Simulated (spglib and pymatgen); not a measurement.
KHo2CuSe4 in Cmcm

Space group Cmcm (No. 63); a = 4.100 Å, b = 14.028 Å, c = 14.336 Å, α = β = γ = 90.00°

```tsv
atom	site	symmetry	x	y	z
K	4c	m2m	0.0000	0.1126	0.2500
Ho	8f	m..	0.0000	0.3658	0.0650
Cu	4c	m2m	0.0000	0.1602	0.7500
Se	4c	m2m	0.0000	0.4361	0.2500
Se	8f	m..	0.0000	0.7351	0.1112
Se	4a	2/m..	0.0000	0.0000	0.0000
```

**Question.** Decompose the zone-centre vibrations into irreducible representations and say which are IR or Raman active.

**Answer.** Point group mmm, 16 atoms in the primitive cell, 48 modes. Γ = 7Ag + 5B1g + 2B2g + 7B3g + 3Au + 9B1u + 9B2u + 6B3u. Acoustic: B1u + B2u + B3u. IR active: 8B1u + 8B2u + 5B3u. Raman active: 7Ag + 5B1g + 2B2g + 7B3g. Silent: 3Au. (Labels as in phonopy's character tables, standard setting.)

**Question.** Which tensor components does the point group allow?

**Answer.** 
| Item | Value |
|---|---|
| Point group | mmm |
| Centre of inversion | yes |
| Chiral (Sohncke) group | no |
| Spontaneous polarisation | forbidden |
| Dielectric tensor | 3 independent; non-zero ε11, ε22, ε33 |
| Piezoelectric tensor | all zero |
| Elastic tensor | 9 independent; non-zero C11, C12, C13, C22, C23, C33, C44, C55, C66 |

(Cartesian frame: a along x, b in the xy plane; Voigt indices.)

Structure: Materials Project mp-16559, relaxed with DFT. (spglib and pymatgen; tolerance 0.01 Å.)
